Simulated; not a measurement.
**One base run on Li3SbTe4 (P-43m, 8 atoms in the cell) and variants with one or two settings moved**

```yaml
crystal:
  lattice:
    - [6.63827, 0.00000, 0.00000]
    - [0.00000, 6.63827, 0.00000]
    - [0.00000, 0.00000, 6.63827]
  atoms:
    - { symbol: Sb, position: [0.00000, 0.00000, 0.00000] }
    - { symbol: Li, position: [0.50000, 0.00000, 0.00000] }
    - { symbol: Li, position: [0.00000, 0.00000, 0.50000] }
    - { symbol: Li, position: [0.00000, 0.50000, 0.00000] }
    - { symbol: Te, position: [0.23720, 0.23720, 0.23720] }
    - { symbol: Te, position: [0.23720, 0.76280, 0.76280] }
    - { symbol: Te, position: [0.76280, 0.23720, 0.76280] }
    - { symbol: Te, position: [0.76280, 0.76280, 0.23720] }
```

Base run A: revPBE, default PAW files made with PBE, self-consistent single point.

Its settings: basis.ecutwfc = 420 eV; kpoints.mp_grid.grid = 5 5 5; hamiltonian.xc = revpbe; hamiltonian.pseudopotentials = {kind: paw} (the program's default PAW files); scf.occupations.method = cold; scf.occupations.width = 0.136 eV.

The starting cell was generated: these elements placed on a structure prototype, without a prior relaxation; it need not be a known phase or ordering of this composition. Its lattice was rescaled by a random factor within 2.5 % of one. Spin-orbit coupling is off. The program's pressure includes its estimate of the finite-basis (Pulay) stress. Another mesh or the band path of this cell gives a smaller gap, so this value is not converged in the mesh.

ΔF is the free energy per atom less that of run A. 

| run | change | ΔF (meV/atom) | pressure (GPa) | largest force (eV/Å) | gap on the mesh (eV) | k-points | valence electrons |
|---|---|---|---|---|---|---|---|
| A | base | 0.00 | 1.47 | 0.143 | 0.938 | 10 | 88 |
| B | 1 x 1 x 2 supercell, mesh divided and rounded up; kpoints.mp_grid.grid: 5 5 5 → 5 5 3; width narrowed by the program to 0.1130 eV | 0.00 | 1.47 | 0.143 | 0.867 | 12 | 176 |
| C | crystal.symmetry.detect: default → false; width narrowed by the program to 0.1210 eV | 0.00 | 1.47 | 0.143 | 0.938 | 63 | 88 |
| D | scf.mixing.algorithm: default (the program chose MSR1) → broyden; scf.mixing.beta: default → 0.05; width narrowed by the program to 0.1210 eV | 0.00 | 1.47 | 0.143 | 0.938 | 10 | 88 |
| E | scf.mixing.preconditioner: default (the program chose Resta) → none; width narrowed by the program to 0.1210 eV | 0.00 | 1.47 | 0.143 | 0.938 | 10 | 88 |
| F | scf.mixing.algorithm: default (the program chose MSR1) → anderson; width narrowed by the program to 0.1210 eV | 0.00 | 1.47 | 0.143 | 0.938 | 10 | 88 |

Run D against A: The free energy is nearly the same (within 1 meV/atom), the pressure stays at 1.47 GPa, the largest force stays at 0.143 eV/Å and the gap on the mesh stays at 0.938 eV.

Run B against A: The free energy stays essentially unchanged (within 1 meV/atom), the pressure stays at 1.47 GPa, the largest force stays at 0.143 eV/Å and the gap on the mesh goes from 0.938 to 0.867 eV.

Run F against A: The free energy hardly moves (within 1 meV/atom), the pressure stays at 1.47 GPa, the largest force stays at 0.143 eV/Å and the gap on the mesh stays at 0.938 eV.

Keys are those of the program.
